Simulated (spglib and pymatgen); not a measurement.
**K₃ZnH₅ in I4/mcm**

Space group I4/mcm (No. 140); a = 7.467 Å, b = 7.467 Å, c = 11.112 Å, α = 90.00°, β = 90.00°, γ = 90.00°

```tsv
atom	site	symmetry	x	y	z
K	8h	m.2m	0.1797	0.3203	0.0000
K	4a	422	0.0000	0.0000	0.2500
Zn	4b	-42m	0.0000	0.5000	0.2500
H	16l	..m	0.3751	0.1249	0.1618
H	4c	4/m..	0.0000	0.0000	0.0000
```

Task: Expand the sites to the full conventional cell.

Result: 36 atoms, in fractional coordinates:

| atom | x | y | z |
|---|---|---|---|
| K | 0.1797 | 0.3203 | 0.0000 |
| K | 0.1797 | 0.6797 | 0.5000 |
| K | 0.3203 | 0.1797 | 0.5000 |
| K | 0.3203 | 0.8203 | 0.0000 |
| K | 0.6797 | 0.1797 | 0.0000 |
| K | 0.6797 | 0.8203 | 0.5000 |
| K | 0.8203 | 0.3203 | 0.5000 |
| K | 0.8203 | 0.6797 | 0.0000 |
| K | 0.0000 | 0.0000 | 0.2500 |
| K | 0.0000 | 0.0000 | 0.7500 |
| K | 0.5000 | 0.5000 | 0.2500 |
| K | 0.5000 | 0.5000 | 0.7500 |
| Zn | 0.0000 | 0.5000 | 0.2500 |
| Zn | 0.0000 | 0.5000 | 0.7500 |
| Zn | 0.5000 | 0.0000 | 0.2500 |
| Zn | 0.5000 | 0.0000 | 0.7500 |
| H | 0.1250 | 0.3750 | 0.3382 |
| H | 0.1250 | 0.3750 | 0.6618 |
| H | 0.1250 | 0.6250 | 0.1618 |
| H | 0.1250 | 0.6250 | 0.8382 |
| H | 0.3750 | 0.1250 | 0.1618 |
| H | 0.3750 | 0.1250 | 0.8382 |
| H | 0.3750 | 0.8750 | 0.3382 |
| H | 0.3750 | 0.8750 | 0.6618 |
| H | 0.6250 | 0.1250 | 0.3382 |
| H | 0.6250 | 0.1250 | 0.6618 |
| H | 0.6250 | 0.8750 | 0.1618 |
| H | 0.6250 | 0.8750 | 0.8382 |
| H | 0.8750 | 0.3750 | 0.1618 |
| H | 0.8750 | 0.3750 | 0.8382 |
| H | 0.8750 | 0.6250 | 0.3382 |
| H | 0.8750 | 0.6250 | 0.6618 |
| H | 0.0000 | 0.0000 | 0.0000 |
| H | 0.0000 | 0.0000 | 0.5000 |
| H | 0.5000 | 0.5000 | 0.0000 |
| H | 0.5000 | 0.5000 | 0.5000 |

Coordinates from mp-643270 of the Materials Project (computed, not measured). Analysis: spglib and pymatgen, 0.01 Å.
